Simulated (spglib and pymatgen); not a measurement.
## CeSiIr in P2₁3

Space group P2₁3 (No. 198); a = b = c = 6.3470 Å, α = β = γ = 90.00°

| atom | site | symmetry | x | y | z |
|---|---|---|---|---|---|
| Ce | 4a | .3. | 0.6188 | 0.6188 | 0.6188 |
| Si | 4a | .3. | 0.9105 | 0.9105 | 0.9105 |
| Ir | 4a | .3. | 0.3176 | 0.3176 | 0.3176 |

All Si atoms are moved by 0.15 Å along [100], the rest is kept.

Problem. Give the symmetry of the changed crystal and its independent sites.

Solution. Monoclinic, point group 2 (order 2, from 12), Pearson symbol mP12. Geometry alone; nothing is said of energy. Sites in one of the equivalent settings:

Space group P2₁ (No. 4); a = b = c = 6.3470 Å, α = β = γ = 90.00°

```
atom  site  symmetry       x       y       z
----  ----  --------  ------  ------  ------
Ce      2a         1  0.3688  0.3812  0.6188
Ce      2a         1  0.1312  0.1188  0.1188
Si      2a         1  0.1605  0.8869  0.5895
Si      2a         1  0.3395  0.5658  0.0895
Ir      2a         1  0.4324  0.8176  0.8176
Ir      2a         1  0.0676  0.6824  0.3176
```

Structure: Materials Project mp-21441, relaxed with DFT. (spglib and pymatgen; tolerance 0.01 Å.)
